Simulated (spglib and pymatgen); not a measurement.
Space group R-3m, hexagonal axes (No. 166); a = 4.1470 Å, b = 4.1470 Å, c = 23.2141 Å, α = 90.00°, β = 90.00°, γ = 120.00°

```json
[
 {"atom": "Ho", "site": "3a", "symmetry": "-3m", "x": "0.0000", "y": "0.0000", "z": "0.0000"},
 {"atom": "Tl", "site": "3b", "symmetry": "-3m", "x": "0.0000", "y": "0.0000", "z": "0.5000"},
 {"atom": "Se", "site": "6c", "symmetry": "3m", "x": "0.0000", "y": "0.0000", "z": "0.2658"}
]
```

List the spots of the zero-order Laue zone for the beam along [010].

one of each Friedel pair, out to 0.63 1/Å (kinematic intensities, thin crystal, no double diffraction; above 0.5 % of the strongest):

| hkl | g (1/Å) | d (Å) | I (%) |
|---|---|---|---|
| 003 | 0.129 | 7.738 | 4.3 |
| 006 | 0.258 | 3.869 | 13 |
| 1 0 -2 | 0.291 | 3.431 | 7.7 |
| 104 | 0.327 | 3.054 | 100 |
| 1 0 -5 | 0.352 | 2.841 | 3.9 |
| 009 | 0.388 | 2.579 | 8.5 |
| 107 | 0.410 | 2.436 | 3.5 |
| 1 0 -8 | 0.443 | 2.257 | 54 |
| 1 0 10 | 0.513 | 1.950 | 9.9 |
| 0 0 12 | 0.517 | 1.935 | 31 |
| 1 0 -11 | 0.550 | 1.819 | 3.9 |
| 202 | 0.564 | 1.775 | 3.5 |
| 2 0 -4 | 0.583 | 1.715 | 40 |
| 205 | 0.597 | 1.675 | 1.7 |
| 1 0 13 | 0.625 | 1.599 | 5.3 |
| 2 0 -7 | 0.633 | 1.579 | 1.3 |

Coordinates from mp-569178 of the Materials Project (computed, not measured). Analysis: spglib and pymatgen, 0.01 Å.
